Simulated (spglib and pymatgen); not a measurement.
Film: Mn3SnN, Pm-3m (No. 221), a = b = c = 3.8789 Å, α = β = γ = 90.00°.

Substrate: Ge, Fd-3m, origin choice 1 (No. 227), a = b = c = 5.6749 Å, α = β = γ = 90.00°; face (110).

Q: How well do low-index faces of Mn3SnN match Ge (110)? Give a small common cell within about 3 % in length and 1 % in angle.

A: This is not unique; one that fits is lattice matching after Zur and McGill, cells up to 250 Å², about 3 % in length and 1 % in angle, strain as put on the film; geometry alone, chemistry at the interface ignored.

```
film face  film meshes  substrate meshes  area (Å²)  side 1 (Å)  side 2 (Å)  angle (°)  strain 1 (%)  strain 2 (%)
---------  -----------  ----------------  ---------  ----------  ----------  ---------  ------------  ------------
(001)             none                 –          –           –           –          –             –             –
(110)                9                 8      182.2       11.35       16.05       90.0          -2.5          -2.5
(111)             none                 –          –           –           –          –             –             –
(211)             none                 –          –           –           –          –             –             –
```

Ge: Structure: Materials Project mp-32, relaxed with DFT.

Structure: Materials Project mp-505571, relaxed with DFT. Worked out with spglib and pymatgen to 0.01 Å.
